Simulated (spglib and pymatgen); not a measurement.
Space group C2/c (No. 15); a = 7.359 Å, b = 16.927 Å, c = 6.040 Å, α = 90.00°, β = 119.74°, γ = 90.00°

```csv
atom,site,symmetry,x,y,z
K,4e,2,0.0000,0.6946,0.2500
Y,4e,2,0.0000,0.0647,0.7500
H,8f,1,0.3578,0.0227,0.2849
H,8f,1,0.1450,0.3564,0.2669
H,8f,1,0.2107,0.0834,0.3354
H,8f,1,0.1527,0.1960,0.5484
N,8f,1,0.2841,0.3370,0.2860
N,8f,1,0.2091,0.0447,0.2036
```

### Question
Decompose the zone-centre vibrations into irreducible representations and say which are IR or Raman active.

### Answer
Point group 2/m, 28 atoms in the primitive cell, 84 modes. Γ = 20Ag + 22Bg + 20Au + 22Bu. Acoustic: Au + 2Bu. IR active: 19Au + 20Bu. Raman active: 20Ag + 22Bg. Silent: none. (Labels as in phonopy's character tables, standard setting.)

### Question
State what symmetry allows for the dielectric, piezoelectric and elastic tensors.

### Answer
- Point group = 2/m
- Centre of inversion = yes
- Chiral (Sohncke) group = no
- Spontaneous polarisation = forbidden
- Dielectric tensor = 4 independent; non-zero ε11, ε22, ε33, ε13
- Piezoelectric tensor = all zero
- Elastic tensor = 13 independent; non-zero C11, C12, C13, C15, C22, C23, C25, C33, C35, C44, C46, C55, C66

(Cartesian frame: b along y, a along x; Voigt indices.)

Coordinates from mp-758742 of the Materials Project (computed, not measured). Worked out with spglib and pymatgen to 0.01 Å.
